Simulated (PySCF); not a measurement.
Gas-phase reaction: 2 (CH₃)₂NH → 2 NH₃ + C₄H₈ (cis-2-butene)

Computed with PySCF and rigid-rotor harmonic-oscillator thermochemistry at 1 bar. † marks an energy on the PBE0/def2-TZVP geometry and frequencies; other levels use their own. MP2 freezes the core. 6-31G* has spherical d functions here. All species are closed-shell singlets. B3LYP is the form with VWN-RPA correlation. MP2 isn't extrapolated to the basis-set limit.

MP2/def2-TZVPP† gives ΔH°(298 K) = -61 kJ.

### Question
What do M06-2X/def2-TZVP†, r2SCAN/def2-TZVP†, B3LYP/6-31G* give?

### Answer
M06-2X/def2-TZVP†: -37 kJ; r2SCAN/def2-TZVP†: -47 kJ; B3LYP/6-31G*: 2 kJ. For scale, ΔH°(298 K) is -61 kJ at this level, -47 kJ at ωB97M-V/def2-TZVP†, and runs from -67 to 111 kJ over the 19 levels computed.
